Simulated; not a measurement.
The band gap in a series of structures.

Cell A: LaTiNO2 (P2₁2₁2₁), 20 atoms in the cell, the relaxed perfect crystal repeated, atoms not moved again; this is a cell whose start was taken from, or built on, an entry of a structure database, and that this text hasn't matched to a measured one; spin state with PBE: run without spin, k-point mesh 5×4×5 on the run's own vectors.

Cell B: a supercell of 20 sites of LaTiNO2 (P2₁2₁2₁) with two times N on an O site (2 Ti at 2.03 Å and 2 La at 2.54–2.63 Å); two times O on a N site (2 Ti at 2.03–2.04 Å and 2 La at 2.52–2.59 Å); the closest two of these centres are 2.8 Å apart, the farthest 4.4 Å; the host is a cell whose start was taken from, or built on, an entry of a structure database, and that this text hasn't matched to a measured one; spin state with PBE: run without spin, k-point mesh 5×4×5.
```yaml
crystal:
  lattice:
    - [5.67784, 0.00000, 0.00000]
    - [0.00000, 7.83446, 0.00000]
    - [0.00000, 0.00000, 5.66410]
  atoms:
    - { symbol: La, position: [0.98381, 0.75096, 0.00876] }
    - { symbol: La, position: [0.01619, 0.24904, 0.99124] }
    - { symbol: La, position: [0.51619, 0.25096, 0.50876] }
    - { symbol: La, position: [0.48381, 0.74904, 0.49124] }
    - { symbol: Ti, position: [0.50000, 0.50000, 0.00000] }
    - { symbol: Ti, position: [0.00000, 0.50000, 0.50000] }
    - { symbol: Ti, position: [0.00000, 0.00000, 0.50000] }
    - { symbol: Ti, position: [0.50000, 0.00000, 0.00000] }
    - { symbol: N, position: [0.26509, 0.46266, 0.73565] }
    - { symbol: N, position: [0.73491, 0.53734, 0.26435] }
    - { symbol: O, position: [0.23460, 0.54315, 0.23618] }
    - { symbol: O, position: [0.76540, 0.45685, 0.76382] }
    - { symbol: N, position: [0.76509, 0.03734, 0.76435] }
    - { symbol: N, position: [0.23491, 0.96266, 0.23565] }
    - { symbol: O, position: [0.73460, 0.95685, 0.26382] }
    - { symbol: O, position: [0.26540, 0.04315, 0.73618] }
    - { symbol: O, position: [0.49137, 0.25033, 0.07430] }
    - { symbol: O, position: [0.50863, 0.74967, 0.92570] }
    - { symbol: O, position: [0.00863, 0.75033, 0.57430] }
    - { symbol: O, position: [0.99137, 0.24967, 0.42570] }
```

Computed with an electronic-structure code (plane waves, PAW), the program's default PAW set, cutoff 500 eV. The structures are at rest with PBE, within the held lattices; other levels are single points on them. Neutral cells; Fermi-Dirac smearing of at most 0.05 eV in the solids, energies taken to zero width. The lattices are those relaxed with PBE, so at other levels the solids can be strained. Larger cells are relaxed from a start prepared with the learned potential CHGNet till forces fall under 0.03 eV/Å, which some starts already meet. No structure search was made; lower ones may exist. Spin-orbit coupling is left out. Values are for these cell sizes. A dispersion term ran beside these levels; it doesn't touch the electrons. Gaps are highest filled to lowest empty Kohn-Sham level on the run's k-point mesh, states of defects and surfaces included; edges off the mesh make the true gap smaller, and under 0.08 eV counts as none; a gap is called direct where the least direct separation is within 0.02 eV of it.

### Question
Predict the band gap (eV) of each cell with r2SCAN.

### Answer
```
cell  r2SCAN
----  ------
A       2.00
B       1.32
```

With r2SCAN the value of A exceeds that of B by 0.68 eV.

The program is a code for electronic structure.
